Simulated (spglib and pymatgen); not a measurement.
An unreduced description of a crystal follows.

```
CELL_PARAMETERS angstrom
     -4.12546    -2.31808     7.08278
     -9.97856   -11.98884     0.50849
     -1.40147    -6.08439    -2.80763
ATOMIC_POSITIONS crystal
  O  0.75505 0.37655 0.23347
  O  0.02545 0.85029 0.23347
  O  0.53717 0.85029 0.23347
  O  0.28099 0.35061 0.23347
  Pr 0.42317 0.44587 0.23347
  Pr 0.86880 0.76280 0.23347
  Pr 0.35311 0.77849 0.23347
  Pr 0.94829 0.44587 0.23347
  Se 0.86712 0.11724 0.23347
  Se 0.16160 0.11724 0.23347
  Se 0.55556 0.07604 0.23347
```

Reduce this cell to its standard setting and name the space group.

Orthorhombic, point group mm2, Pearson symbol oS22; the primitive cell holds 11 atoms. Sites, in one of the equivalent choices of origin:

Space group Amm2 (No. 38); a = 8.5181 Å, b = 4.0575 Å, c = 13.0768 Å, α = β = γ = 90.00°

```
atom  site  symmetry       x       y       z
----  ----  --------  ------  ------  ------
Pr      2a       mm2  0.0000  0.0000  0.0013
Pr      2b       mm2  0.5000  0.5000  0.5170
Pr      4c       .m.  0.2374  0.0000  0.6844
Se      4c       .m.  0.3528  0.0000  0.3557
Se      2a       mm2  0.0000  0.0000  0.3145
O       4c       .m.  0.2441  0.0000  0.0888
O       2a       mm2  0.0000  0.0000  0.5891
O       2b       mm2  0.5000  0.5000  0.1150
```

Structure: Materials Project mp-30192, relaxed with DFT. Worked out with spglib and pymatgen to 0.01 Å.
